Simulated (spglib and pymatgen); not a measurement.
Space group R-3, hexagonal axes (No. 148); a = b = 5.241 Å, c = 14.023 Å, α = β = 90.00°, γ = 120.00°

```tsv
atom	site	symmetry	x	y	z
Ca	3b	-3.	0.0000	0.0000	0.5000
Mn	3a	-3.	0.0000	0.0000	0.0000
F	18f	1	0.0085	0.2859	0.0747
```

**Question.** Which tensor components does the point group allow?

**Answer.** 
```
Item                                                                                                                 Result
------------------------  -------------------------------------------------------------------------------------------------
Point group                                                                                                              -3
Centre of inversion                                                                                                     yes
Chiral (Sohncke) group                                                                                                   no
Spontaneous polarisation                                                                                          forbidden
Dielectric tensor                                                                     2 independent; non-zero ε11, ε22, ε33
Piezoelectric tensor                                                                                               all zero
Elastic tensor            7 independent; non-zero C11, C12, C13, C14, C15, C22, C23, C24, C25, C33, C44, C46, C55, C56, C66
```

(Cartesian frame: a along x, b in the xy plane; Voigt indices.)

Coordinates from mp-1387972 of the Materials Project (computed, not measured). (spglib and pymatgen; tolerance 0.01 Å.)
